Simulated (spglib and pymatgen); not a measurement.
Space group Pnma (No. 62); a = 12.291 Å, b = 4.359 Å, c = 15.652 Å, α = 90.00°, β = 90.00°, γ = 90.00°

| atom | site | symmetry | x | y | z |
|---|---|---|---|---|---|
| Yb | 4c | .m. | 0.4916 | 0.2500 | 0.3698 |
| Yb | 4c | .m. | 0.1409 | 0.7500 | 0.4082 |
| Pb | 4c | .m. | 0.3146 | 0.2500 | 0.1893 |
| Se | 4c | .m. | 0.1577 | 0.2500 | 0.8242 |
| Se | 4c | .m. | 0.1875 | 0.2500 | 0.5409 |
| Se | 4c | .m. | 0.0437 | 0.2500 | 0.3174 |
| Se | 4c | .m. | 0.1162 | 0.7500 | 0.0452 |

Problem. List all atoms of the conventional cell.

Solution. 28 atoms, in fractional coordinates:

| atom | x | y | z |
|---|---|---|---|
| Yb | 0.0084 | 0.7500 | 0.8698 |
| Yb | 0.4916 | 0.2500 | 0.3698 |
| Yb | 0.5084 | 0.7500 | 0.6302 |
| Yb | 0.9916 | 0.2500 | 0.1302 |
| Yb | 0.1409 | 0.7500 | 0.4082 |
| Yb | 0.3591 | 0.2500 | 0.9082 |
| Yb | 0.6409 | 0.7500 | 0.0918 |
| Yb | 0.8591 | 0.2500 | 0.5918 |
| Pb | 0.1854 | 0.7500 | 0.6893 |
| Pb | 0.3146 | 0.2500 | 0.1893 |
| Pb | 0.6854 | 0.7500 | 0.8107 |
| Pb | 0.8146 | 0.2500 | 0.3107 |
| Se | 0.1577 | 0.2500 | 0.8242 |
| Se | 0.3423 | 0.7500 | 0.3242 |
| Se | 0.6577 | 0.2500 | 0.6758 |
| Se | 0.8423 | 0.7500 | 0.1758 |
| Se | 0.1875 | 0.2500 | 0.5409 |
| Se | 0.3125 | 0.7500 | 0.0409 |
| Se | 0.6875 | 0.2500 | 0.9591 |
| Se | 0.8125 | 0.7500 | 0.4591 |
| Se | 0.0437 | 0.2500 | 0.3174 |
| Se | 0.4563 | 0.7500 | 0.8174 |
| Se | 0.5437 | 0.2500 | 0.1826 |
| Se | 0.9563 | 0.7500 | 0.6826 |
| Se | 0.1162 | 0.7500 | 0.0452 |
| Se | 0.3838 | 0.2500 | 0.5452 |
| Se | 0.6162 | 0.7500 | 0.4548 |
| Se | 0.8838 | 0.2500 | 0.9548 |

The structure is the DFT-relaxed one (GGA, GGA+U or r2SCAN) of Materials Project entry mp-1193937. By spglib and pymatgen, symprec 0.01 Å.
